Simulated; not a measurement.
**Relaxation of the atoms of VSi₂ (P1, 9 atoms in the cell) at several settings**

```xyz
9
Lattice="4.5348 0.0000 0.0000 -2.2674 3.9273 0.0000 0.0000 0.0000 6.3189" Properties=species:S:1:pos:R:3 pbc="T T T"
V     -1.1116     1.9355     1.0369
V      2.2909     0.0024     3.1483
V      1.1087     1.9666     5.2498
Si     2.2733     2.6681     3.1306
Si    -1.1520     3.2705     5.2944
Si     1.0944     0.6443     1.0475
Si    -0.0124     1.2934     3.1669
Si     3.4130     0.6520     5.2690
Si     1.1654     3.2761     1.0917
```

Base: PBEsol, PAW files made with PBE. Its settings: basis.ecutwfc = 420 eV; kpoints.mp_grid.grid = 7 7 4; hamiltonian.xc = pbesol; hamiltonian.pseudopotentials = {kind: paw} (the program's default PAW files); scf.occupations.method = cold; scf.occupations.width = 0.05 eV. Starting volume 12.50 Å³ per atom.

Each line gives the change from the base single point and the result:

- relax: default → atoms: pressure -0.83 GPa; largest force (vector length) 0.012 eV/Å; relaxation steps 4; free energy against the base single point -7.1 meV/atom.
- atoms moved at random; relax: default → atoms; relax.f_tol: default → 0.1 eV/Å: pressure -0.82 GPa; largest force (vector length) 0.017 eV/Å; relaxation steps 4; free energy against the base single point -7.1 meV/atom.
- atoms moved at random; scf.convergence.dr2_threshold: default (1e-07 eV) → 0.001 eV; relax: default → atoms; relax.f_tol: default → 0.03 eV/Å: pressure -0.83 GPa; largest force (vector length) 0.011 eV/Å; relaxation steps 3; free energy against the base single point -7.1 meV/atom.

The starting cell comes from a database of computed structures (which also holds hypothetical and non-ambient phases and stackings), without a prior relaxation at this level. Its atoms were displaced at random from the sites of space group no. 180. Spin polarisation is off. The program's pressure includes its estimate of the finite-basis (Pulay) stress.

Keys are those of the program.
